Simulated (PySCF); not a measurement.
Gas-phase reaction: 2 InF + HF ⇌ InF3 + InH

Energies from PySCF, thermal terms from the rigid-rotor harmonic-oscillator model, ideal gas at 1 bar. † marks an energy on the PBE0/def2-TZVP geometry and frequencies. All species are closed-shell singlets. In: scalar-relativistic def2 core potential, no spin-orbit coupling. InH: computed as isolated molecules; such fragments, hydroxides, amides, oligomers or adducts are transient or little studied in the gas.

PBE/def2-TZVP† gives ΔH°(298 K) = 177 kJ.

What do HF/def2-TZVP†, M06-2X/def2-TZVP†, BLYP/def2-TZVP† give?

HF/def2-TZVP†: 143 kJ; M06-2X/def2-TZVP†: 160 kJ; BLYP/def2-TZVP†: 196 kJ. For scale, ΔH°(298 K) is 177 kJ at this level, 155 kJ at ωB97M-V/def2-TZVP†, and runs from 120 to 308 kJ over the 18 levels computed.
